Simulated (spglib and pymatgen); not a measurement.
This cell was written in a non-standard basis with a shifted origin.

```
BaIBr
1.0
   -1.56402     5.49366    -6.71329
    9.27283    -1.94745    -3.75397
    7.35071    -5.83328    -6.48604
Ba Br I
4 4 4
Direct
  0.59716   0.38960   0.08267
  0.09716   0.63988   0.08267
  0.55480   0.38960   0.58267
  0.05480   0.63988   0.58267
  0.46951   0.69805   0.08267
  0.96951   0.33143   0.08267
  0.68245   0.69805   0.58267
  0.18245   0.33143   0.58267
  0.29759   0.93296   0.58267
  0.79759   0.09652   0.58267
  0.35437   0.09652   0.08267
  0.85437   0.93296   0.08267
```

**Question.** Find the space group, the conventional cell and the occupied Wyckoff positions.

**Answer.** Orthorhombic, point group mmm, Pearson symbol oP12; the primitive cell holds 12 atoms. Sites, in one of the equivalent choices of origin:

Space group Pnma (No. 62); a = 8.814 Å, b = 5.124 Å, c = 10.192 Å, α = β = γ = 90.00°

| atom | site | symmetry | x | y | z |
|---|---|---|---|---|---|
| Ba | 4c | .m. | 0.2288 | 0.2500 | 0.1249 |
| I | 4c | .m. | 0.0284 | 0.7500 | 0.3318 |
| Br | 4c | .m. | 0.3565 | 0.2500 | 0.4333 |

Structure: Materials Project mp-1214491, relaxed with DFT. Worked out with spglib and pymatgen to 0.01 Å.
